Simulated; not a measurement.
## Quick settings and what they miss: LiVMoO₆ (P1, 9 atoms in the cell)

Self-consistent single point.

```yaml
crystal:
  lattice:
    - [4.73247, -1.85902, 0.00000]
    - [4.73247, 1.85902, 0.00000]
    - [-2.57518, 0.00000, 6.27417]
  atoms:
    - { symbol: Li, position: [0.98378, 0.01631, 0.02338] }
    - { symbol: V, position: [0.87647, 0.77195, 0.35346] }
    - { symbol: Mo, position: [0.19230, 0.19169, 0.64681] }
    - { symbol: O, position: [0.66103, 0.70313, 0.55912] }
    - { symbol: O, position: [0.28608, 0.30516, 0.41910] }
    - { symbol: O, position: [0.96422, 0.97167, 0.29710] }
    - { symbol: O, position: [0.06184, 0.01917, 0.71717] }
    - { symbol: O, position: [0.65392, 0.67273, 0.10757] }
    - { symbol: O, position: [0.32037, 0.34819, 0.87631] }
```

Computed with LDA (PW92), default PAW files made with PBE (plane waves).

Base settings: basis.ecutwfc = 420 eV; kpoints.mp_grid.grid = 7 7 4; hamiltonian.xc = lda; hamiltonian.pseudopotentials = {kind: paw} (the program's default PAW files); scf.occupations.method = gaussian; scf.occupations.width = 0.05 eV.

Tight run (finer mesh or higher cutoff; not a proven limit): basis.ecutwfc: 420 eV → 590 eV; kpoints.mp_grid.grid: 7 7 4 → 10 10 6; scf.convergence.dr2_threshold: default (1e-07 eV) → 1e-09 eV. It gave top of the valence band (on the code's own zero) 5.19 eV; gap on the k-point mesh 2.14 eV; pressure -0.40 GPa; largest force (vector length) 7.834 eV/Å.

Quick runs, as changes from the base:
- A: the base itself
- B: basis.ecutwfc: 420 eV → 210 eV; kpoints.mp_grid.grid: 7 7 4 → 2 2 2; scf.occupations.method: gaussian → cold; scf.occupations.width: 0.05 eV → 0.272 eV
- C: basis.ecutwfc: 420 eV → 295 eV; kpoints.mp_grid.grid: 7 7 4 → 4 4 4
- D: basis.ecutwfc: 420 eV → 335 eV; kpoints.mp_grid.grid: 7 7 4 → 2 2 2; scf.occupations.method: gaussian → cold; scf.occupations.width: 0.05 eV → 0.5 eV; kpoints.mp_grid.shift: default → 0.5 0.5 0.5; width narrowed by the program to 0.3010 eV
- E: basis.ecutwfc: 420 eV → 295 eV; kpoints.mp_grid.grid: 7 7 4 → 8 8 8; hamiltonian.xc: lda → pbesol [PBEsol]
- F: basis.ecutwfc: 420 eV → 335 eV; kpoints.mp_grid.grid: 7 7 4 → 6 6 6; hamiltonian.xc: lda → pbesol [PBEsol]

Dashes: time of B, C, D, under 30 s; energy of E, F, another energy zero.

Gaps are read on each run's own mesh, which may miss the band edges.

† marks runs with another functional, U, potentials or spin treatment: their distance from the tight run is not a convergence error alone.

The count of work is k-points × plane waves × bands × iterations; it is no time. Core times come from one kind of shared machine and are given to one figure; runs under 30 s give none.

Pressures in the table are the program's without its Pulay estimate, at a fixed set of plane waves; the tight run's value above holds the estimate.

The starting cell comes from a database of computed structures (which also holds hypothetical and non-ambient phases and stackings), without a prior relaxation at this level. Its atoms were displaced at random from the sites of space group no. 8. In the base run, forces exceed 1 eV/Å.

```tsv
run	energy less tight (meV/atom)	pressure less tight (GPa)	largest miss in a force vector (eV/Å)	gap on the mesh less tight (eV)	count of work / tight	core time / tight (rough)
A	5.9	-0.87	0.006	0.024	0.14	0.1
B	4461.7	-208.89	3.079	0.090	0.0048	–
C	421.6	-31.99	0.267	0.098	0.033	–
D	94.3	-12.10	0.301	0.348	0.0063	–
E†	–	-25.37	0.511	0.019	0.24	0.3
F†	–	-5.97	0.377	0.005	0.13	0.1
```

Among the runs at the tight run's level, the energy misses run from 5.9 to 4461.7 meV/atom.

Keys are those of the program.
